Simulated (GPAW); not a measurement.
# N K-edge XANES of wurtzite (GaN)₁₋ₓ(InN)ₓ at x = 0.125, part 3 of 3

Aim: the N K edge in wurtzite (GaN)₁₋ₓ(InN)ₓ at x = 0.125, one member of a composition series.

GPAW 26.7.0; X-ray absorption from dipole matrix elements to empty bands, plane-wave PAW PBE.

So far. Step 5 (Spectrum with XCH, N atom 2): Main maxima below 24 eV (height): 5.4 eV (3.21), 11.0 eV (0.88) and 22.3 eV (1.05). A K edge sees empty p states on the absorber. Step 5 (Spectrum with XCH, N atom 2): The total-energy difference is 406.34 eV. One term is added: -7.82 eV, since the hole is spin-paired here and a spin-polarised one costs that much less in the free atom (computed apart). The photon energy is then 398.52 eV. The functional leaves an error of a few eV in such absolute values.

**7. Spectrum with XCH, Ga atom 1**

The holes are 5.2 Å apart. The excited electron is kept in the cell, where it fills the lowest empty states and screens the hole. After the field has converged, empty bands are computed with the density fixed and the dipole matrix elements are summed.

The absorber has 1 N at 1.95 Å and 3 N at 1.97 Å (tetrahedral).

The input, xas.py:

```python
import numpy as np
from ase import Atoms
from ase.parallel import parprint, paropen
from gpaw import GPAW, PW, FermiDirac, Mixer, MixerDif, setup_paths
from gpaw.test import gen
setup_paths.insert(0, '.')
gen('Ga', name='fch1s', xcname='PBE', corehole=(1, 0, 1), write_xml=True)
from gpaw.mpi import world
world.barrier()

atoms = Atoms('GaNGaNGaNGaNGaNGaNGaNInN',
    cell=[[6.467, 0, 0],
     [0, 5.600586, 0],
     [0, 0, 5.24975]],
    scaled_positions=[[0.0042553, 0.0030428, 0.0001471],
     [0.0018839, 0.3344439, 0.1258899],
     [0.0063588, 0.3345531, 0.5008239],
     [0.0159742, 0.0104707, 0.6292186],
     [0.2499647, 0.5012803, 0.000034],
     [0.2493852, 0.8314773, 0.125829],
     [0.2503676, 0.8344866, 0.4997877],
     [0.2508838, 0.5062359, 0.6254013],
     [0.4944624, 0.0028737, 0.9999169],
     [0.4978912, 0.3342316, 0.1256591],
     [0.4951199, 0.3342831, 0.5005617],
     [0.484948, 0.0102617, 0.628908],
     [0.7498735, 0.4928758, 0.9999364],
     [0.7493221, 0.8331387, 0.0947136],
     [0.7505228, 0.8334665, 0.5013701],
     [0.7506009, 0.4756669, 0.6275553]],
    pbc=True)
atoms.calc = calc = GPAW(legacy_gpaw=True, mode=PW(500, force_complex_dtype=True), xc='PBE', setups={0: 'fch1s'},
    kpts={'size': (3, 3, 3), 'gamma': True}, occupations=FermiDirac(0.04),
    charge=-1, mixer=Mixer(0.1, 5, 50), maxiter=150,
    convergence={'density': 0.0001, 'eigenstates': 1e-6}, txt='scf.txt')
energy = atoms.get_potential_energy() + calc.get_reference_energy()
ef = calc.get_fermi_level()
out = dict(energy=energy, fermi=ef, forces=atoms.get_forces().tolist())
parprint(f'all-electron energy {energy:.4f} eV, Fermi level {ef:.4f} eV')
ev = np.array([[calc.get_eigenvalues(k, s) for k in range(len(calc.get_ibz_k_points()))] for s in range(calc.get_number_of_spins())])
out['homo'], out['lumo'], out['counts'] = ev[ev < ef].max(), ev[ev > ef].min(), sorted(set((ev < ef).sum((0, 2)).tolist()))
out['filled'] = (ev[:, 0] < ef).sum(1).tolist()

from ase.units import Ha
from gpaw.xas import dipole_matrix_elements
nb = int(calc.get_number_of_electrons() / 2) + 99
top, nb = nb, nb + 8 + nb // 12
nscf = calc.fixed_density(kpts={'size': (4, 4, 4), 'gamma': True}, nbands=nb,
    convergence={'bands': top, 'eigenstates': 5e-3}, maxiter=60, txt='nscf.txt')
cell = atoms.cell.array
ops = [cell.T @ U.T @ np.linalg.inv(cell.T) for U in nscf.wfs.kd.symmetry.op_scc]
filled = [37]  # bands filled in the ground state, by spin
E = np.arange(-6, 30, 0.1)
fwhm = np.interp(E, [4, 25], [1.82, 3.5])
Y, X, zero, highest = 0, 0, 1e9, 1e9
for spin in range(nscf.get_number_of_spins()):
    wfs = nscf.wfs
    mine = wfs.bd.get_slice()  # this rank's bands
    A = dipole_matrix_elements(wfs.setups[0])
    eps = np.zeros((wfs.kd.nibzkpts, nb))
    d = np.zeros((3, A.shape[1], wfs.kd.nibzkpts, nb), complex)
    for kpt in wfs.kpt_u:
        if kpt.s == spin and 0 in kpt.P_ani:
            eps[kpt.k, mine] = kpt.eps_n * Ha
            d[:, :, kpt.k, mine] = (kpt.weight * wfs.nspins / 2) ** 0.5 * np.inner(A, kpt.P_ani[0])
    world.sum(eps)
    world.sum(d)
    T = np.einsum('amkn,bmkn->abkn', d, d.conj()).real
    T = sum(np.einsum('ai,ijkn,bj->abkn', R, T, R) for R in ops) / len(ops)
    empty = np.ones_like(eps, bool) & (np.arange(nb) >= filled[spin])
    zero, highest = min(zero, eps[empty].min()), min(highest, eps[:, top - 1].min())
    lines = [(eps, T, empty)] if spin == 0 else lines + [(eps, T, empty)]
for eps, T, empty in lines:
    f = np.einsum('aakn->akn', T).reshape(3, -1)
    x = eps.ravel() - zero
    w = np.interp(x, E, fwhm) / 2.35482
    g = np.exp(-0.5 * ((E[:, None] - x) / w) ** 2) / (w * (2 * np.pi) ** 0.5)
    Y = Y + (f * empty.ravel()) @ g.T
    X = X + (f * ~empty.ravel()) @ g.T
out.update(E=E.round(2).tolist(), xas=Y.tolist(), xes=X.tolist(), zero=zero, valid=highest - zero, nk=len(eps), nb=nb)
for i in range(0, len(E), 10):
    parprint(f'{E[i]:7.2f}', *(f'{v:10.3e}' for v in Y[:, i]))
import json
with paropen('out.json', 'w') as f:
    json.dump(out, f)
```

The run is started by

```sh
$ OMP_NUM_THREADS=1 mpirun -n 4 gpaw python xas.py
```

Numbers of over 12 decimals in the logs are rounded to 6 here.

Output:

```text
Input parameters:
  charge: -1
  convergence: {density: 0.0001,
                eigenstates: 1e-06}
  kpts: {gamma: True,
         size: (3, 3, 3)}
  maxiter: 150
  mixer: {backend: pulay,
          beta: 0.1,
          method: separate,
          nmaxold: 5,
          weight: 50}
  mode: {ecut: 500.0,
         force_complex_dtype: True,
         name: pw}
  occupations: {fixmagmom: False,
[...]
*p    :     0.585016
*d    :     0.000000
--------------------------------

Diagonalizing with gridspacing h=0.050

state   all-electron     PAW
-------------------------------
4s:      -0.719303    -0.719529
4p:      -0.414984    -0.415179
*d:                   -0.111571
*f:                   -0.022852
-------------------------------
all-electron energy -531710.3228 eV, Fermi level 10.0927 eV
[...]
28.00  1.204e-07  1.241e-07  1.187e-07
  29.00  1.175e-07  1.248e-07  1.019e-07
[key lines of the parts left out:]
Converged after 16 iterations.
Dipole moment: (-9.029778, -2.034092, -6.943997) |e|*Ang
Free energy:    -97.872409
Fermi level: 10.09271
```

The job ended after 2.3 min (4 MPI ranks of Arm Neoverse V1, shared host; peak memory 0.49 GiB; 9.1 min of CPU time).

The Ga K spectrum, Ga atom 1, excited-electron core hole (neutral cell) (energy from the bottom of the conduction band, which holds the excited electron; intensity scaled to a mean of 1 over the first 20 eV):

```csv
E (eV),isotropic,ε ∥ x,ε ∥ y,ε ∥ z
-2.0,0.00,0.00,0.00,0.00
-1.5,0.00,0.00,0.00,0.00
-1.0,0.00,0.00,0.00,0.00
-0.5,0.00,0.00,0.00,0.00
0.0,0.00,0.00,0.00,0.00
0.5,0.01,0.01,0.01,0.02
1.0,0.05,0.04,0.05,0.05
1.5,0.14,0.14,0.14,0.15
2.0,0.33,0.32,0.33,0.33
2.5,0.60,0.60,0.60,0.60
3.0,0.88,0.87,0.88,0.90
3.5,1.06,1.04,1.05,1.10
4.0,1.11,1.09,1.07,1.17
4.5,1.08,1.05,1.01,1.20
5.0,1.08,1.00,0.96,1.28
5.5,1.16,1.01,1.01,1.45
6.0,1.30,1.11,1.15,1.63
6.5,1.48,1.31,1.38,1.75
7.0,1.69,1.61,1.69,1.76
7.5,1.90,2.00,2.06,1.66
8.0,2.04,2.32,2.33,1.46
8.5,1.98,2.38,2.34,1.23
9.0,1.77,2.16,2.11,1.03
9.5,1.49,1.79,1.75,0.95
10.0,1.27,1.43,1.41,0.97
10.5,1.14,1.16,1.17,1.09
11.0,1.07,0.99,1.00,1.21
11.5,1.00,0.87,0.88,1.26
12.0,0.91,0.78,0.76,1.20
12.5,0.81,0.69,0.67,1.07
13.0,0.71,0.61,0.59,0.93
13.5,0.65,0.57,0.55,0.82
14.0,0.61,0.54,0.54,0.76
14.5,0.61,0.54,0.55,0.74
15.0,0.65,0.57,0.59,0.77
15.5,0.70,0.62,0.65,0.84
16.0,0.78,0.68,0.72,0.93
16.5,0.86,0.76,0.79,1.03
17.0,0.94,0.85,0.87,1.11
17.5,1.02,0.94,0.96,1.17
18.0,1.09,1.04,1.04,1.18
18.5,1.12,1.11,1.11,1.13
19.0,1.11,1.15,1.14,1.05
19.5,1.07,1.15,1.14,0.94
20.0,1.02,1.11,1.10,0.84
20.5,0.96,1.06,1.04,0.77
21.0,0.90,1.00,0.98,0.73
21.5,0.86,0.94,0.92,0.71
22.0,0.82,0.89,0.87,0.70
22.5,0.79,0.84,0.82,0.70
23.0,0.76,0.80,0.78,0.70
23.5,0.74,0.76,0.74,0.73
24.0,0.74,0.73,0.71,0.76
24.5,0.74,0.71,0.69,0.81
25.0,0.75,0.70,0.68,0.86
25.5,0.76,0.70,0.69,0.89
```

Main maxima below 25 eV (height): 8.2 eV (2.04) and 18.6 eV (1.12). 

The energy difference (zero at 10402 eV) isn't read as a photon energy: for so heavy an absorber the terms left out (the hole's spin, the functional's error) amount to tens of eV or more.

**8. What came out**

```json
{
  "absorber and edge": "N K, atom 2 of the ground-state input (counted from 1)",
  "surroundings": "4 Ga at 1.97 Å (tetrahedral)",
  "highest intensity below 16 eV": "5.4 eV above the zero, height 3.21",
  "photon energy of the zero, with the added terms": "398.5 eV (raw 406.3 eV; uncertain by a few eV)"
}
```

The N K edge of atom 2, with 4 Ga at 1.97 Å (tetrahedral), has its highest intensity of the first 16 eV at 5.4 eV above the zero, near 404 eV in photon energy (uncertain by a few eV), 3.2 times the mean level of the first 20 eV (Gaussian full width 0.9 eV up to 4 eV, rising linearly to 3.5 eV at 25 eV). At the N K edge of atom 2 polarisation matters most near 5.3 eV, where the curves differ by 1.3 on this scale. The holes are only 5.2 Å apart, so the shape is probably not converged with cell size; no larger cell was run here. The mesh is coarse (0.30 Å⁻¹ between points), so small maxima may be mesh ripples.

[Banner, clock and machine lines of the logs are left out without a mark of their own.]

[Logs are printed without paths, hosts, clocks, repeated set-up lines and the standing remarks that a program may print on its own settings, such as how far it seeks lower states.]

[Hosts, paths, dates, database ids (printed as entryN), source tags and the programs' standing remarks are cut or masked in the printed files.]

[Lists of maxima count a maximum above −3 eV only where it reaches 4 % of the highest in the window and stands out from its surroundings by 2 % of it (1.5 % where it reaches 55 %); shoulders and weaker maxima are passed over, and of the rest the first, up to two pre-edge ones and the few strongest are named.]
